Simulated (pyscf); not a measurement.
PySCF, gas phase, ωB97X-D3(BJ)/def2-SVP geometries.

**Question.** What is the homolytic dissociation enthalpy (298 K, ωB97M-D3(BJ)/def2-TZVP) of the H–N bond of H₂N–Si(OH)(OH)–OH, to •HN–Si(OH)(OH)–OH + H•?

**Answer.** H–N to •HN–Si(OH)(OH)–OH + H•: 4.86 eV. The 7 functionals that were run give +4.67 (r²SCAN) to +4.89 eV (M06-2X). Other isomers of •HN–Si(OH)(OH)–OH were not searched in full and may lie lower.
